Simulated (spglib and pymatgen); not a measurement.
# BeH2: one structure

This cell was written in a non-standard basis with a shifted origin.

```cif
data_H12Be6
_chemical_formula_sum 'Be6 H12'
_space_group_name_H-M_alt 'P 1'
_space_group_IT_number 1
_cell_length_a 8.51481
_cell_length_b 8.96052
_cell_length_c 6.23339
_cell_angle_alpha 135.952
_cell_angle_beta 152.942
_cell_angle_gamma 58.253
loop_
_space_group_symop_operation_xyz
  'x, y, z'
loop_
_atom_site_label
_atom_site_type_symbol
_atom_site_fract_x
_atom_site_fract_y
_atom_site_fract_z
_atom_site_occupancy
Be1 Be 0.96597 0.99696 0.29456 1
Be2 Be 0.33780 0.41559 0.16639 1
Be3 Be 0.46597 0.49696 0.79456 1
Be4 Be 0.59414 0.91559 0.42273 1
Be5 Be 0.09414 0.07833 0.92273 1
Be6 Be 0.83780 0.57833 0.66639 1
H1 H 0.49152 0.55844 0.32011 1
H2 H 0.28942 0.18378 0.81459 1
H3 H 0.44042 0.05844 0.26901 1
H4 H 0.59284 0.48720 0.72485 1
H5 H 0.09284 0.81014 0.22485 1
H6 H 0.78942 0.50672 0.31459 1
H7 H 0.99152 0.43548 0.82011 1
H8 H 0.64252 0.98720 0.77453 1
H9 H 0.94042 0.93548 0.76901 1
H10 H 0.83910 0.00672 0.36427 1
H11 H 0.14252 0.31014 0.27453 1
H12 H 0.33910 0.68378 0.86427 1
```

**Question.** Reduce this cell to its standard setting and name the space group.

**Answer.** Orthorhombic, point group mmm, Pearson symbol oI36; the primitive cell holds 18 atoms. Sites, in one of the equivalent choices of origin:

Space group Ibam (No. 72); a = 4.1016 Å, b = 8.9605 Å, c = 7.6358 Å, α = β = γ = 90.00°

| atom | site | symmetry | x | y | z |
|---|---|---|---|---|---|
| Be | 4b | 222 | 0.0000 | 0.5000 | 0.2500 |
| Be | 8j | ..m | 0.1218 | 0.3314 | 0.0000 |
| H | 16k | 1 | 0.2748 | 0.0885 | 0.3483 |
| H | 8j | ..m | 0.2756 | 0.1885 | 0.0000 |

Structure: Materials Project mp-768203, relaxed with DFT. By spglib and pymatgen, symprec 0.01 Å.
